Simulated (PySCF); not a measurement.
A structure optimised at B3LYP-D3(BJ)/def2-TZVPD, used in a PySCF frequency run:

```
Be
Be 1 2.1873
Be 1 2.1873 2 60.00
```
Charge 0, spin multiplicity 1.

### Question
Write its SMILES, formula and point group.

### Answer
[Be]1[Be][Be]1, Be₃, D3h

### Question
What are its rotational constants (standard atomic weights)?

### Answer
23.443, 23.443, 11.722 GHz
